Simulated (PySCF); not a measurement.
Gas-phase reaction: B3N3Cl3H3 + 3 BCl3 + 3 BH = borazine + 6 BCl2

Energies from PySCF, thermal terms from the rigid-rotor harmonic-oscillator model, ideal gas at 1 bar. † marks an energy on the PBE0/def2-TZVP geometry and frequencies. Open shells (unrestricted): BCl2 (multiplicity 2); the rest are closed-shell singlets. B3LYP is the form with VWN-RPA correlation.

PBE/def2-TZVP† gives ΔH°(298 K) = 15 kJ.

Task: What do LDA/def2-TZVP†, ωB97X-V/def2-TZVP†, B3LYP/def2-TZVP† give?

Result: LDA/def2-TZVP†: 58 kJ; ωB97X-V/def2-TZVP†: 177 kJ; B3LYP/def2-TZVP†: 79 kJ. For scale, ΔH°(298 K) is 15 kJ at this level, 222 kJ at ωB97M-V/def2-TZVP†, and runs from -38 to 222 kJ over the 18 levels computed.
